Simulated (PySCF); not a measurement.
Gas-phase reaction: 2 SiH3 + 2 H2O = 2 H2SiO + 3 H2

Method: PySCF energies plus ideal-gas RRHO corrections (1 bar). † marks an energy on the PBE0/def2-TZVP geometry and frequencies. MP2 and CCSD(T) freeze the core. Open shells (unrestricted): SiH3 (multiplicity 2); the rest are closed-shell singlets. H2SiO: computed as isolated molecules; such fragments, hydroxides, amides, oligomers or adducts are transient or little studied in the gas. MP2 isn't extrapolated to the basis-set limit. CCSD(T) isn't extrapolated to the basis-set limit. Warning, large T1 diagnostic: H2SiO (CCSD(T)/def2-TZVPP†).

MP2/def2-TZVPP† gives ΔH°(298 K) = -125 kJ.

Q: What do CCSD(T)/def2-TZVPP†, HF/def2-TZVP†, BLYP/def2-TZVP† give?

A: CCSD(T)/def2-TZVPP†: -96 kJ; HF/def2-TZVP†: 20 kJ; BLYP/def2-TZVP†: -163 kJ. For scale, ΔH°(298 K) is -125 kJ at this level, -123 kJ at ωB97M-V/def2-TZVP†, and runs from -479 to 20 kJ over the 20 levels computed.
